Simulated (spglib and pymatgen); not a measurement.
```
CELL_PARAMETERS angstrom
      7.81485     0.00000     0.00000
      0.00000    13.15157     0.00000
     -1.87836     0.00000     6.50743
ATOMIC_POSITIONS crystal
  Cs 0.25281 0.41935 0.78515
  Cs 0.74719 0.58065 0.21485
  Cs 0.74719 0.91935 0.71485
  Cs 0.25281 0.08065 0.28515
  Ga 0.81696 0.27213 0.85546
  Ga 0.18304 0.72787 0.14454
  Ga 0.18304 0.77213 0.64454
  Ga 0.81696 0.22787 0.35546
  Se 0.70674 0.07797 0.15253
  Se 0.29326 0.92203 0.84747
  Se 0.29326 0.57797 0.34747
  Se 0.70674 0.42203 0.65253
  Se 0.00529 0.67337 0.81431
  Se 0.99471 0.32663 0.18569
  Se 0.99471 0.17337 0.68569
  Se 0.00529 0.82663 0.31431
  Se 0.55346 0.17540 0.86159
  Se 0.44654 0.82460 0.13841
  Se 0.44654 0.67540 0.63841
  Se 0.55346 0.32460 0.36159
```

**Question.** Give the reciprocal lattice vectors (with 2π) and the volume of the Brillouin zone.

**Answer.** rows in 1/Å:
```
0.8040  0.0000  0.2321
0.0000  0.4778  0.0000
0.0000  0.0000  0.9655
```

Zone volume 0.3709 Å⁻³.

**Question.** How many irreducible k-points remain of a Γ-centred 6×4×7 mesh, with time reversal?

**Answer.** 66 of 168.

Structure: Materials Project mp-510283, relaxed with DFT. (spglib and pymatgen; tolerance 0.01 Å.)
